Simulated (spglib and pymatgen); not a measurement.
**CeZnSbO in P4/nmm**

Space group P4/nmm, origin choice 1 (No. 129); a = 4.158 Å, b = 4.158 Å, c = 9.603 Å, α = 90.00°, β = 90.00°, γ = 90.00°

| atom | site | symmetry | x | y | z |
|---|---|---|---|---|---|
| Ce | 2c | 4mm | 0.0000 | 0.5000 | 0.3797 |
| Zn | 2a | -4m2 | 0.0000 | 0.0000 | 0.0000 |
| Sb | 2c | 4mm | 0.5000 | 0.0000 | 0.1868 |
| O | 2b | -4m2 | 0.5000 | 0.5000 | 0.5000 |

The cell is strained by -2 % along [111]; perpendicular directions and fractional coordinates are kept.

Task: Which space group has the crystal after this change?

Result: Monoclinic, point group 2/m (order 4, from 16), Pearson symbol mS16. Sites in one of the equivalent settings:

Space group C2/m (No. 12); a = 5.848 Å, b = 5.880 Å, c = 9.464 Å, α = 90.00°, β = 91.03°, γ = 90.00°

```
atom  site  symmetry       x       y       z
----  ----  --------  ------  ------  ------
Ce      4i         m  0.2500  0.0000  0.6203
Zn      4g         2  0.0000  0.2500  0.0000
Sb      4i         m  0.2500  0.0000  0.1869
O       4h         2  0.5000  0.2500  0.5000
```

Structure: Materials Project mp-22620, relaxed with DFT. Analysis: spglib and pymatgen, 0.01 Å.
